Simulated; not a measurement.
A relaxation of the atoms of CdSe (P3m1, 4 atoms in the cell) with the program.

Level of theory: PBEsol, default PAW files made with PBE (plane waves).

The change in words: one atom moved by 0.15 angstrom; relax: default → atoms; relax.f_tol: default → 0.2 eV/Å. Reference geometry:
```
CdSe
1.0
    2.14355    -3.71274     0.00000
    2.14355     3.71274     0.00000
    0.00000     0.00000     6.98897
Cd Se
2 2
Direct
  0.66667   0.33333   0.50000
  0.33333   0.66667   0.00000
  0.66667   0.33333   0.87600
  0.33333   0.66667   0.37600
```

Reference input (self-consistent single point, DFT, PBEsol, plane waves, default PAW files made with PBE): basis.ecutwfc = 420 eV; kpoints.mp_grid.grid = 7 7 4; hamiltonian.xc = pbesol; hamiltonian.pseudopotentials = {kind: paw} (the program's default PAW files); scf.occupations.method = fermi_dirac; scf.occupations.width = 0.05 eV. This run's input differs from it in these lines:

```diff
@@ -6,3 +6,3 @@
   atoms:
-    - { symbol: Cd, position: [0.666667, 0.333333, 0.500000] }
+    - { symbol: Cd, position: [0.666667, 0.333333, 0.521462] }
     - { symbol: Cd, position: [0.333333, 0.666667, 0.000000] }
@@ -19,2 +19,4 @@
   occupations: { method: fermi_dirac, width: 0.05 }
+relax:
+  f_tol: 0.2
 output:
```

The program printed (abridged):

```
   [... SCF lines of the steps left out ...]
relax step   1: F+E_penalty+E_count = -27218.72963589 eV  Δ(F+E_penalty+E_count) = +0.000e0 eV  max|allowed force component| = 1.206e0 eV/Å  Δτ_max = 0.0000 Å  (6 SCF iters, dr2 threshold 1.00e-4 eV, accepted)
relax step   2: F+E_penalty+E_count = -27218.80643137 eV  Δ(F+E_penalty+E_count) = -7.680e-2 eV  max|allowed force component| = 2.358e-1 eV/Å  Δτ_max = 0.1249 Å  (6 SCF iters, dr2 threshold 9.09e-5 eV, accepted)
relax step   3: F+E_penalty+E_count = -27218.81201799 eV  Δ(F+E_penalty+E_count) = -5.587e-3 eV  max|allowed force component| = 1.264e-2 eV/Å  Δτ_max = 0.0323 Å  (7 SCF iters, accepted)
the relaxation is at rest under the 6 symmetry operations that the run kept from its start: a minimum is not shown …
Free energy (F): -27218.812018 eV
Internal energy: -27218.811973 eV  (E = F + TS)
E sigma→0 (E₀):  -27218.811996 eV
Entropy (-TS):   -0.000045 eV (-0.011 meV/atom)
Fermi energy:    7.822768 eV
--- Forces (eV/Å), atoms counted from 1 ---
  atom   1  Cd     0.00000000     0.00000000     0.01263967
  atom   2  Cd    -0.00000000    -0.00000000     0.00641874
  atom   3  Se    -0.00000000     0.00000000    -0.01143491
  atom   4  Se    -0.00000000     0.00000000    -0.00762905
--- Stress (GPa, compression-positive) ---
        0.619729       0.000000       0.000000
   [... lines left out ...]
  atoms:
    - { symbol: Cd, position: [0.6666666666666666, 0.33333333333333337, 0.5052072719574374] }
    - { symbol: Cd, position: [0.33333333333333337, 0.6666666666666666, 0.005317996594818487] }
    - { symbol: Se, position: [0.6666666666666666, 0.33333333333333337, 0.881482626975886] }
    - { symbol: Se, position: [0.33333333333333337, 0.6666666666666666, 0.38145410447185796] }
```

The run converged.  The full log also holds: “iter 5 did not close the SCF: its close was put off for the readings that it lacked (scf_convergence_deferred on its scf_iter line)”.

Summary of the result:
Free energy E − TS (on the zero of these files): -27218.8120 eV
Gap on the k-point mesh: 0.57 eV
Pressure: 0.62 GPa
Largest force (vector length): 0.013 eV/Å
Relaxation steps: 3

The starting cell has typed, rounded lattice constants, without a prior relaxation at this level. Its lattice was rescaled by up to half a per cent. For this run, on top of that: one atom moved by 0.15 angstrom. The relaxation keeps the symmetry of its start, so its end need not be a minimum. The program's pressure includes its estimate of the finite-basis (Pulay) stress.

Keys are those of the program.
